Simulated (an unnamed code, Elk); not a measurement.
**Bonding as seen by X-rays: Li2ZnSn2**

The structure of Li2ZnSn2 used here is made up (a known structure type with other elements) and was relaxed beforehand with PBEsol. The aim is the Fourier transform of its all-electron density, F(hkl), set beside the sum over free spherical atoms that refinements use.

Method: DFT, PBE, all-electron APW+lo, Dirac cores, scalar-relativistic bands, static density, no spin, in Elk 11.2.3 (patched build).

The structure was built from a prototype and need not be the compound's stable phase.

## (1) Starting point

The structure is monoclinic, space group C2/m (No. 12). Conventional cell: a = 9.214 Å, b = 4.216 Å, c = 5.789 Å, α = 90.00°, β = 116.30°, γ = 90.00°. Nearest to Sn lie 5 Li at 2.79 to 2.91 Å and 3 Zn at 2.92 to 3.03 Å and 2 Sn at 3.11 Å. Zn has 4 Li at 2.80 Å and 6 Sn at 2.92 to 3.03 Å nearest. Nearest to Li lie 5 Sn at 2.79 to 2.91 Å and 2 Zn at 2.80 Å and 2 Li at 2.87 Å. Farther neighbours are not listed.

## (2) Ground state and structure factors

An all-electron density is needed, since X-rays see the cores too. Task 0 finds the density and task 195 Fourier-transforms it; tshift is off so that phases refer to the origin typed.

Input file elk.in:

```
tasks
  0
  195

xctype
  20

spinpol
  .false.

rgkmax
  7.0

gmaxvr
  14.0

lmaxo
  7

lmaxapw
  8

swidth
  0.002

tshift
  .false.

ramdisk
  .false.

hmaxvr
  5.5

maxscl
  120

epspot
  1e-06

sppath
  './'

avec
  10.16561103003 -3.98355048431 -2.77636313993
  10.16561103003 3.98355048431 -2.77636313993
  -4.95617858731 0.00000000000 9.75152854898

atoms
  3
  'Sn.in'
  2
  0.3518964968 0.3518964968 0.4985015413   0.000000 0.000000 0.000000
  0.6481035032 0.6481035032 0.5014984587   0.000000 0.000000 0.000000
  'Zn.in'
  1
  -0.0000000000 -0.0000000000 -0.0000000000   0.000000 0.000000 0.000000
  'Li.in'
  2
  0.6791105420 0.6791105420 0.0430810971   0.000000 0.000000 0.000000
  0.3208894580 0.3208894580 0.9569189029   0.000000 0.000000 0.000000

ngridk
  6 6 5
```

Run with:

```console
OMP_NUM_THREADS=4 elk
```

Numbers of over 12 decimals in the logs are rounded to 6 here.

The log of the run:

```text
┌─────────────────────────┐
│ Elk code version 11.2.3 │
└─────────────────────────┘

All units are atomic (Hartree, Bohr, etc.)

┌─────────────────────────────────────────────────┐
│ Ground-state run starting from atomic densities │
└─────────────────────────────────────────────────┘

Lattice vectors :
   10.16561103      -3.983550484      -2.776363140
   10.16561103       3.983550484      -2.776363140
  -4.956178587       0.000000000       9.751528549

Reciprocal lattice vectors :
  0.3588531860     -0.7886413555      0.1823858145
  0.3588531860      0.7886413555      0.1823858145
  0.2043385821      0.1210375546E-16  0.7481825824

Unit cell volume      :    680.1521636
Brillouin zone volume :   0.3646981171

Muffin-tin inner radius fraction :   0.1000000000E-01

Nuclei treated as point charges

Species : 1 (Sn)
 parameters loaded from : Sn.in
 name : tin
 nuclear charge    :   -50.00000000
 electronic charge :    50.00000000
 atomic mass :    216395.0922
 muffin-tin radius :    2.600000000
 number of radial points in muffin-tin :   1193
 inner part over the whole radius :   0.9914297220E-02
 number on inner part of muffin-tin    :    850
 approximate nuclear radius :   0.8828114845E-04
 number of mesh points to nuclear radius :    428
 atomic positions (lattice), magnetic fields (Cartesian) :
  1 :   0.35189650  0.35189650  0.49850154    0.00000000  0.00000000  0.00000000
  2 :  -0.35189650 -0.35189650 -0.49850154    0.00000000  0.00000000  0.00000000

Species : 2 (Zn)
 parameters loaded from : Zn.in
 name : zinc
 nuclear charge    :   -30.00000000
 electronic charge :    30.00000000
 atomic mass :    119233.3130
 muffin-tin radius :    2.400000000
 number of radial points in muffin-tin :    993
 inner part over the whole radius :   0.9843840322E-02
 number on inner part of muffin-tin    :    701
 approximate nuclear radius :   0.7484757725E-04
 number of mesh points to nuclear radius :    337
 atomic positions (lattice), magnetic fields (Cartesian) :
  1 :   0.00000000  0.00000000  0.00000000    0.00000000  0.00000000  0.00000000

Species : 3 (Li)
 parameters loaded from : Li.in
 name : lithium
 nuclear charge    :   -3.000000000
 electronic charge :    3.000000000
 atomic mass :    12652.66898
 muffin-tin radius :    1.800000000
 number of radial points in muffin-tin :    593
 inner part over the whole radius :   0.9806707936E-02
 number on inner part of muffin-tin    :    401
 approximate nuclear radius :   0.4000070961E-04
 number of mesh points to nuclear radius :    148
 atomic positions (lattice), magnetic fields (Cartesian) :
  1 :  -0.32088946 -0.32088946  0.04308110    0.00000000  0.00000000  0.00000000
  2 :   0.32088946  0.32088946 -0.04308110    0.00000000  0.00000000  0.00000000

Total number of atoms per unit cell :    5
Total muffin-tin volume :    254.0082380
 ratio of muffin-tin to unit cell volume :   0.3734579578

Spin treatment :
 spin-unpolarised

Number of Bravais lattice symmetries :    4
Number of crystal symmetries         :    4
Crystal has inversion symmetry
Real symmetric eigensolver will be used

k-point grid :      6     6     5
k-point offset :    0.000000000       0.000000000       0.000000000
k-point set is reduced with full crystal symmetry group
Total number of k-points :       55

Muffin-tin radius times maximum |G+k| :    7.000000000
 using average radius
Maximum |G+k| for APW functions       :    3.125000000
Maximum (1/2)|G+k|²                   :    4.882812500
Maximum |G| for potential and density :    14.00000000
Constant for pseudocharge density :    9
 order of it for each species :   16  16  16
 order of it for pair densities of each species (exact exchange by exxq0 0: 17) :   13  11   5
Radial integration step length :    1

G-vector grid sizes :     54    54    49
Number of G-vectors :    31503

Maximum angular momentum used for
 APW functions            :    8
 outer part of muffin-tin :    7
 inner part of muffin-tin :    2

Total nuclear charge    :   -136.0000000
[...]
Estimated direct band gap   :   0.2463831108E-01
 at k-point 48

Charges :
 core                        :    72.00000000
 valence                     :    64.00000000
 interstitial                :    6.712846538
 muffin-tins (core leakage)
  species : 1 (Sn)
   atom 1                    :    48.13995804     (  0.6821201200E-04)
   atom 2                    :    48.13995804     (  0.6821201200E-04)
  species : 2 (Zn)
   atom 1                    :    28.65294672     (  0.8445243396E-04)
  species : 3 (Li)
   atom 1                    :    2.177145332     (   0.000000000    )
   atom 2                    :    2.177145332     (   0.000000000    )
 total in muffin-tins        :    129.2871535
 total calculated charge     :    135.9996646
 total charge                :    136.0000000
 error                       :   0.3354251052E-03

RMS change in Kohn-Sham potential (target) :    7.326219806     (  0.1000000000E-05)
Absolute change in total energy (target)   :    2.958938726     (  0.1000000000E-03)

[... loops 3 to 14 left out ...]

┌──────────────────┐
│ Loop number : 15 │
└──────────────────┘

Energies :
 Fermi                       :     0.181115
 sum of occupied eigenvalues :     -8502.7262251995
 electron kinetic            :      14854.123233468
 core electron kinetic       :      14152.002983391
 Coulomb                     :     -28617.305030187
 Coulomb potential           :     -22827.234975102
 nuclear-nuclear             :     -1325.6681476269
 electron-nuclear            :     -31781.473374246
 Hartree                     :      4489.8364916855
 Madelung                    :     -17203.687542636
 xc potential                :     -529.61448356525
 exchange                    :     -399.16009934153
 correlation                 :     -7.011677
 electron entropic           :    -0.44299073398260E-03
 total energy                :     -14169.354015960

Density of states at Fermi energy :    32.40821220
 (states/Hartree/unit cell)

Estimated indirect band gap :   0.1986100818E-02
 from k-point 53 to k-point 44
Estimated direct band gap   :   0.3031152552E-02
 at k-point 53

Charges :
 core                        :    72.00000000
 valence                     :    64.00000000
 interstitial                :    6.500118493
 muffin-tins (core leakage)
  species : 1 (Sn)
[...]
species : 2 (Zn)
[...]
species : 3 (Li)
   atom 1                    :    2.157321405     (   0.000000000    )
   atom 2                    :    2.157321405     (   0.000000000    )
 total in muffin-tins        :    129.4998815
 total calculated charge     :    135.9996718
 total charge                :    136.0000000
 error                       :   0.3281652854E-03

RMS change in Kohn-Sham potential (target) :   0.4533567071E-06 (  0.1000000000E-05)
Absolute change in total energy (target)   :   0.2367276829E-04 (  0.1000000000E-03)

Convergence targets achieved

┌──────────────────┐
│ Loop number : 16 │
└──────────────────┘

Energies :
 Fermi                       :     0.181115
 sum of occupied eigenvalues :     -8502.7262234182
 electron kinetic            :      14854.123233202
 core electron kinetic       :      14152.002984914
 Coulomb                     :     -28617.305028713
 Coulomb potential           :     -22827.234977330
 nuclear-nuclear             :     -1325.6681476269
 electron-nuclear            :     -31781.473369021
 Hartree                     :      4489.8364879351
 Madelung                    :     -17203.687540048
 xc potential                :     -529.61447929024
 exchange                    :     -399.16009912434
 correlation                 :     -7.011677
 electron entropic           :    -0.44299084658293E-03
 total energy                :     -14169.354014532

Density of states at Fermi energy :    32.40822158
 (states/Hartree/unit cell)

Estimated indirect band gap :   0.1986095822E-02
 from k-point 53 to k-point 44
Estimated direct band gap   :   0.3031147187E-02
 at k-point 53

Charges :
 core                        :    72.00000000
 valence                     :    64.00000000
 interstitial                :    6.500118527
 muffin-tins (core leakage)
  species : 1 (Sn)
   atom 1                    :    48.17314750     (  0.6611372885E-04)
   atom 2                    :    48.17314750     (  0.6611372885E-04)
  species : 2 (Zn)
   atom 1                    :    28.83894366     (  0.8011362188E-04)
  species : 3 (Li)
   atom 1                    :    2.157321403     (   0.000000000    )
   atom 2                    :    2.157321403     (   0.000000000    )
 total in muffin-tins        :    129.4998815
 total calculated charge     :    135.9996718
 total charge                :    136.0000000
 error                       :   0.3281652919E-03

┌──────────────────────────────┐
│ Self-consistent loop stopped │
└──────────────────────────────┘

Wrote STATE.OUT
```

It took 38 s on 4 threads of Intel Xeon Platinum 8375C at 2.90GHz (Ice Lake), shared host; peak memory 0.24 GiB.

SFACRHO.OUT:

```text

h k l indices transformed by vhmat matrix:
   1.000000000       0.000000000       0.000000000    
   0.000000000       1.000000000       0.000000000    
   0.000000000       0.000000000       1.000000000    

      h      k      l  multipl.   |H|            Re(F)            Im(F)           |F|

      0      0      0      1   0.0000000       136.00000      0.16519585E-15   136.00000    
     -1     -1      1      2  0.64074211       52.093718     -0.29496898E-15   52.093718    
      0      0      1      2  0.77558457      -59.247472      0.22122674E-15   59.247472    
     -1     -1      0      2  0.80508433      -1.4330533      -0.0000000       1.4330533    
      1      0      0      4  0.88543514      -28.215723      -0.0000000       28.215723    
     -1      0      1      4  0.98283057       76.180239     -0.44245347E-15   76.180239    
      1      1     -2      2   1.1730315       2.2343727      0.29496898E-15   2.2343727    
      1      2     -1      4   1.1929525      -49.215318     -0.24058408E-14   49.215318    
     -2     -2      1      2   1.2312153       92.225487      -0.0000000       92.225487    
     -2     -2      2      2   1.2814842      -46.935322      0.14748449E-15   46.935322    
      0      1      1      4   1.3435392       70.677423     -0.58993796E-15   70.677423    
     -1     -2      2      4   1.4032168       100.73177      0.16223294E-14   100.73177    
      1      2      0      4   1.4423304       100.47649      0.14011027E-14   100.47649    
      1      1      1      2   1.4452799       43.836924     -0.54569262E-14   43.836924    
      1      0     -2      4   1.5332904      -26.794058      0.44245347E-15   26.794058    
      0      0     -2      2   1.5511691       102.14762     -0.10323914E-14   102.14762    
     -1      1      0      2   1.5772827       102.18064     -0.41602029E-16   102.18064    
      2      2      0      2   1.6101687      -41.319710      -0.0000000       41.319710
```

Elk indexes on the primitive cell of elk.in and gives |H| = 4π sin θ/λ in inverse bohr. Below, one row stands for each form hkl of the conventional cell (m members, Friedel mates merged), F is for one primitive cell and the density is static (no thermal factor). Free-atom factors are Waasmaier and Kirfel's, and R is Σm||F|−|F'||/Σm|F|.

| hkl | m | sin θ/λ (Å⁻¹) | abs F, DFT | neutral atoms | diff. |
| --- | --- | --- | --- | --- | --- |
| 001 | 2 | 0.096 | 52.094 | 52.095 | -0.001 |
| 2 0 -1 | 2 | 0.117 | 59.248 | 59.346 | -0.099 |
| 200 | 2 | 0.121 | 1.433 | 1.219 | +0.214 |
| 110 | 4 | 0.133 | 28.216 | 27.953 | +0.262 |
| 1 1 -1 | 4 | 0.148 | 76.180 | 76.245 | -0.065 |
| 2 0 -2 | 2 | 0.176 | 2.234 | 2.273 | -0.038 |
| 111 | 4 | 0.179 | 49.215 | 49.122 | +0.094 |
| 201 | 2 | 0.185 | 92.225 | 92.456 | -0.230 |
| 002 | 2 | 0.193 | 46.935 | 46.806 | +0.130 |
| 3 1 -1 | 4 | 0.202 | 70.677 | 71.003 | -0.326 |
| 1 1 -2 | 4 | 0.211 | 100.732 | 101.144 | -0.412 |
| 310 | 4 | 0.217 | 100.477 | 100.859 | -0.382 |
| 4 0 -1 | 2 | 0.217 | 43.837 | 44.093 | -0.256 |
| 3 1 -2 | 4 | 0.231 | 26.794 | 26.815 | -0.020 |
| 4 0 -2 | 2 | 0.233 | 102.148 | 102.705 | -0.557 |
| 020 | 2 | 0.237 | 102.181 | 102.595 | -0.414 |
| 400 | 2 | 0.242 | 41.320 | 41.291 | +0.029 |
| 112 | 4 | 0.255 | 26.831 | 26.942 | -0.111 |

## (3) The highest occupied states alone

An energy window below the Fermi level keeps the highest occupied states, to see at which angles they scatter; shallow core shells can lie inside it and anion s states outside. No new self-consistency is needed.

Changes to elk.in since step 2:

```diff
@@ -1,3 +1,2 @@
 tasks
-  0
   195
@@ -40,2 +39,5 @@
 
+wsfac
+  -0.259880 0.481120
+
 sppath
```

Run with:

```console
OMP_NUM_THREADS=4 elk
```

The log of the run:

```text
┌─────────────────────────────────┐
│ Elk code version 11.2.3 started │
└─────────────────────────────────┘

Info(readinput): the functional depends on the density's gradient
 muffin-tin radial points multiplied by    2.00000
 (not where nrmtscf is given)

┌────────────────────┐
│ Current task : 195 │
└────────────────────┘

Info(sfacrho): density structure factors written to SFACRHO.OUT

 Energy window :  -0.2598800000      0.4811200000

┌──────────────────┐
│ Elk code stopped │
└──────────────────┘
```

The job ended after 8.6 s (4 threads; peak memory 0.16 GiB).

States within 12 eV below the Fermi level hold 22.00 electrons; any levels below the window count with the cores. Their amplitudes can exceed the total, where window and core parts have opposite phase:

| hkl | sin θ/λ (Å⁻¹) | abs F, window | abs F, all |
| --- | --- | --- | --- |
| 001 | 0.096 | 11.320 | 52.094 |
| 2 0 -1 | 0.117 | 7.066 | 59.248 |
| 200 | 0.121 | 8.463 | 1.433 |
| 110 | 0.133 | 7.564 | 28.216 |
| 1 1 -1 | 0.148 | 9.969 | 76.180 |
| 2 0 -2 | 0.176 | 7.950 | 2.234 |
| 111 | 0.179 | 7.247 | 49.215 |
| 201 | 0.185 | 8.435 | 92.225 |
| 002 | 0.193 | 7.205 | 46.935 |
| 3 1 -1 | 0.202 | 7.539 | 70.677 |

## (4) Another functional

The difference from free atoms is small, so it is set against the change that LDA (Perdew-Wang) makes.

Changes to elk.in since step 3:

```diff
@@ -1,2 +1,3 @@
 tasks
+  0
   195
@@ -4,3 +5,3 @@
 xctype
-  20
+  3
 
@@ -39,5 +40,2 @@
 
-wsfac
-  -0.259880 0.481120
-
 sppath
```

Run with:

```console
OMP_NUM_THREADS=4 elk
```

The log of the run:

```text
┌─────────────────────────┐
│ Elk code version 11.2.3 │
└─────────────────────────┘

All units are atomic (Hartree, Bohr, etc.)

┌─────────────────────────────────────────────────┐
│ Ground-state run starting from atomic densities │
└─────────────────────────────────────────────────┘

Lattice vectors :
   10.16561103      -3.983550484      -2.776363140
   10.16561103       3.983550484      -2.776363140
  -4.956178587       0.000000000       9.751528549

Reciprocal lattice vectors :
  0.3588531860     -0.7886413555      0.1823858145
[...]
atom 2                    :    48.19984085     (  0.6250386514E-04)
  species : 2 (Zn)
   atom 1                    :    28.86119258     (  0.8035402180E-04)
  species : 3 (Li)
   atom 1                    :    2.156882797     (   0.000000000    )
   atom 2                    :    2.156882797     (   0.000000000    )
 total in muffin-tins        :    129.5746399
 total calculated charge     :    135.9996723
 total charge                :    136.0000000
 error                       :   0.3276568481E-03

┌──────────────────────────────┐
│ Self-consistent loop stopped │
└──────────────────────────────┘

Wrote STATE.OUT
[key lines of the parts left out:]
total energy                :     -14155.832637796
```

The job ended after 29 s (4 threads; peak memory 0.2 GiB; 92 s of CPU time).

Against the first run R = 0.05 %; the largest change is -0.078 at 4 2 -2.

## (5) A coarser k-mesh

About half the k-points along each axis test the sampling.

Changes to elk.in since step 4:

```diff
@@ -5,3 +5,3 @@
 xctype
-  3
+  20
 
@@ -63,2 +63,2 @@
 ngridk
-  6 6 5
+  3 3 2
```

Run with:

```console
OMP_NUM_THREADS=4 elk
```

The log of the run:

```text
┌─────────────────────────┐
│ Elk code version 11.2.3 │
└─────────────────────────┘

All units are atomic (Hartree, Bohr, etc.)

┌─────────────────────────────────────────────────┐
│ Ground-state run starting from atomic densities │
└─────────────────────────────────────────────────┘

Lattice vectors :
   10.16561103      -3.983550484      -2.776363140
   10.16561103       3.983550484      -2.776363140
  -4.956178587       0.000000000       9.751528549

Reciprocal lattice vectors :
  0.3588531860     -0.7886413555      0.1823858145
[...]
atom 2                    :    48.18685562     (  0.6621162407E-04)
  species : 2 (Zn)
   atom 1                    :    28.83075656     (  0.8010424161E-04)
  species : 3 (Li)
   atom 1                    :    2.158402907     (   0.000000000    )
   atom 2                    :    2.158402907     (   0.000000000    )
 total in muffin-tins        :    129.5212736
 total calculated charge     :    135.9996841
 total charge                :    136.0000000
 error                       :   0.3158645755E-03

┌──────────────────────────────┐
│ Self-consistent loop stopped │
└──────────────────────────────┘

Wrote STATE.OUT
[key lines of the parts left out:]
total energy                :     -14169.339708484
```

Elapsed: 18 s, on 4 threads; peak memory 0.24 GiB.

Against the first run R = 0.01 %; the largest change is +0.051 at 2 0 -1.

## (6) Settings against the effect

| run | R against the first run (%) | R against neutral atoms, low angle (%) | wall time |
| --- | --- | --- | --- |
| PBE, rgkmax 7 | 0.00 | 0.40 | 38 s |
| LDA (Perdew-Wang) | 0.05 | 0.41 | 29 s |
| k-mesh 3×3×2 | 0.01 | 0.39 | 18 s |

## (7) Outcome

```
R against neutral atoms, sin θ/λ < 0.3 Å⁻¹ : 0.40 %
R against neutral atoms, 0.3 to 0.53 Å⁻¹   : 0.16 %
```

Independent neutral atoms miss the calculated amplitudes by R = 0.40 % below 0.3 Å⁻¹ and 0.16 % from there to 0.53 Å⁻¹; by shells, 0.30 % below 0.15 Å⁻¹ (5 forms), 0.42 % 0.15 to 0.3 (26 forms), 0.16 % 0.3 to 0.45 (64 forms), 0.14 % above 0.45 (54 forms). Bonding, aspherical density and the tables' own atoms all enter these figures, and the runs don't part them. The largest change of an amplitude is -0.56 electrons, at 4 0 -2. Weak lines can change much in proportion: 200 goes from 1.22 to 1.43. The window's part falls from 22.0 electrons at the origin to at most 3.21 between 0.45 and 0.53 Å⁻¹, where compact states inside the window still scatter. Below 0.3 Å⁻¹ the changes that finished (LDA (Perdew-Wang) and k-mesh 3×3×2) move F by R = 0.04 % at most, against the 0.40 % that separates it from free atoms. The basis has no finished test. Part of the difference isn't bonding: the tables are fits to free atoms and ions calculated by other methods than this functional. Thermal motion, anomalous dispersion and extinction are left out.

[Logs are printed without paths, hosts, clocks, repeated set-up lines and the standing remarks that a program may print on its own settings, such as how far it seeks lower states.]

[Hosts, paths, dates, database ids (printed as entryN), source tags and the programs' standing remarks are cut or masked in the printed files.]
